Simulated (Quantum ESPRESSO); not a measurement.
## BaCa$_{2}$I$_{6}$: field gradients at the nuclei

```
CELL_PARAMETERS angstrom
      8.03784     0.00000     0.00000
     -4.01892     6.96097     0.00000
      0.00000     0.00000     7.64081
ATOMIC_POSITIONS crystal
  Ba 0.00000 0.00000 0.00000
  Ca 0.33333 0.66667 0.50000
  Ca 0.66667 0.33333 0.50000
  I  0.00000 0.64657 0.73255
  I  0.00000 0.35343 0.26745
  I  0.35343 0.35343 0.73255
  I  0.64657 0.64657 0.26745
  I  0.64657 0.00000 0.73255
  I  0.35343 0.00000 0.26745
```
The geometry is a computed Materials Project entry, not a measured one. It is BaCa2I6 in P-31m; whether this form has been observed was not checked. Stability against distortions was not tested.

Computed: field gradients by a PBE PAW density (pw.x of a modified build of Quantum ESPRESSO, JTH datasets) with the all-electron reconstruction of Petrilli and co-workers, 20 Ha, k-mesh 4×4×3 through Γ.

```json
[
 {"site": "Ba (atom 1)", "site symmetry": "-3m", "Vzz (10²¹ V/m²)": "-1.60", "η_Q": "0.00", "∣C_Q∣ (MHz)": "9.47 (¹³⁷Ba)"},
 {"site": "Ca (atoms 2, 3)", "site symmetry": "32", "Vzz (10²¹ V/m²)": "under 0.2", "η_Q": "–", "∣C_Q∣ (MHz)": "under 0.19 (⁴³Ca)"},
 {"site": "I (atoms 4, 5, 6, 7, 8, 9)", "site symmetry": "m", "Vzz (10²¹ V/m²)": "-16.66", "η_Q": "0.52", "∣C_Q∣ (MHz)": "280 (¹²⁷I)"}
]
```

Quadrupole moments taken as inputs (sizes, barn, from the tables of PySCF and pymatgen): ¹³⁷Ba 0.245, ⁴³Ca 0.0408, ¹²⁷I 0.696.

Convention: |Vzz| is the largest principal value, η_Q = (Vxx − Vyy)/Vzz, |C_Q| = |eQVzz/h|. Cores are frozen. Ba, I had no test against all-electron runs. Spin–orbit coupling is left out, a limit on Ba, I. The structure is static (0 K, no zero-point motion).
